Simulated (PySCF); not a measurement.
Gas-phase reaction: BHF2 + BH3 ⇌ 2 BH2F

Method: PySCF energies plus ideal-gas RRHO corrections (1 bar). † marks an energy on the PBE0/def2-TZVP geometry and frequencies; other levels use their own. CCSD(T) freezes the core. 6-31G* has spherical d functions here. All species are closed-shell singlets. B3LYP is the form with VWN-RPA correlation. BH2F: computed as isolated molecules; such fragments, hydroxides, amides, oligomers or adducts are transient or little studied in the gas. CCSD(T) isn't extrapolated to the basis-set limit.

```csv
level,"ΔH°(298 K), kJ"
B3LYP/6-31G*,14
B3LYP/def2-TZVP†,14
CCSD(T)/def2-SVP†,[?]
HF/6-31G*,24
HF/def2-TZVP†,[?]
M06-2X/def2-TZVP†,[?]
PBE/def2-SVP,9
PBE/def2-TZVP†,12
PBE0/def2-SVP†,13
PBE0/def2-TZVP,[?]
```

Task: What belongs in the gaps?

Result: 
- CCSD(T)/def2-SVP†, ΔH°(298 K), kJ: 14
- HF/def2-TZVP†, ΔH°(298 K), kJ: 21
- M06-2X/def2-TZVP†, ΔH°(298 K), kJ: 17
- PBE0/def2-TZVP, ΔH°(298 K), kJ: 16
